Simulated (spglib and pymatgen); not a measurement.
Space group Pnma (No. 62); a = 5.8419 Å, b = 5.2799 Å, c = 6.3276 Å, α = 90.00°, β = 90.00°, γ = 90.00°

| atom | site | symmetry | x | y | z |
|---|---|---|---|---|---|
| Tm | 4c | .m. | 0.0106 | 0.2500 | 0.3342 |
| B | 8d | 1 | 0.1385 | 0.5814 | 0.0379 |
| Os | 4c | .m. | 0.1768 | 0.2500 | 0.8177 |

Problem. List the spots of the zero-order Laue zone for the beam along [011].

Solution. one of each Friedel pair, out to 0.74 1/Å (kinematic intensities, thin crystal, no double diffraction; above 0.5 % of the strongest):

```
hkl     g (1/Å)  d (Å)  I (%)
------  -------  -----  -----
0 1 -1    0.247  4.054    1.9
1 1 -1    0.300  3.331    2.9
1 -1 1    0.300  3.331    2.9
200       0.342  2.921    4.1
2 1 -1    0.422  2.370    100
2 -1 1    0.422  2.370    100
0 2 -2    0.493  2.027     71
1 2 -2    0.522  1.915     25
1 -2 2    0.522  1.915     25
3 1 -1    0.570  1.755    2.1
3 -1 1    0.570  1.755    2.1
400       0.685  1.460    3.2
4 1 -1    0.728  1.374     24
4 -1 1    0.728  1.374     24
0 3 -3    0.740  1.351    4.9
```

Structure: Materials Project mp-1188249, relaxed with DFT. By spglib and pymatgen, symprec 0.01 Å.
